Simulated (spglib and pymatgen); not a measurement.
Simulated powder pattern, Fe Kα, λ = 1.93735 Å (kinematic, ideal powder, no thermal factors, no anomalous dispersion; the 14 strongest lines at most, above 1 %, up to 2θ = 90°):

| 2θ (°) | I/Imax (%) |
|---|---|
| 20.53 | 29 |
| 29.85 | 77 |
| 30.54 | 100 |
| 33.18 | 71 |
| 34.73 | 43 |
| 34.89 | 50 |
| 37.78 | 25 |
| 39.24 | 70 |
| 42.82 | 25 |
| 43.39 | 44 |
| 53.94 | 72 |
| 56.11 | 38 |
| 58.26 | 43 |
| 59.33 | 33 |

Which structure gives this pattern?
(A) LaLuS3, Pnma (No. 62), a = 7.3302 Å, b = 9.8633 Å, c = 6.7051 Å, α = β = γ = 90.00°
(B) Nd(ErS2)3, P2₁/m (No. 11), a = 10.9871 Å, b = 3.9509 Å, c = 11.2540 Å, α = γ = 90.00°, β = 108.84°
(C) Ce(ErS2)3, P2₁/m (No. 11), a = 11.0038 Å, b = 3.9490 Å, c = 11.2622 Å, α = γ = 90.00°, β = 108.67°
(D) La(ErS2)3, P2₁/m (No. 11), a = 11.0353 Å, b = 3.9801 Å, c = 11.2848 Å, α = γ = 90.00°, β = 108.85°

D, La(ErS2)3, P2₁/m (No. 11), a = 11.0353 Å, b = 3.9801 Å, c = 11.2848 Å, α = γ = 90.00°, β = 108.85°

Other candidates: Ce(ErS2)3, DFT-relaxed, Materials Project mp-1189064; Nd(ErS2)3, DFT-relaxed, Materials Project mp-1189069; LaLuS3, DFT-relaxed, Materials Project mp-1106374.

Structure: Materials Project mp-973441, relaxed with DFT. Worked out with spglib and pymatgen to 0.01 Å.
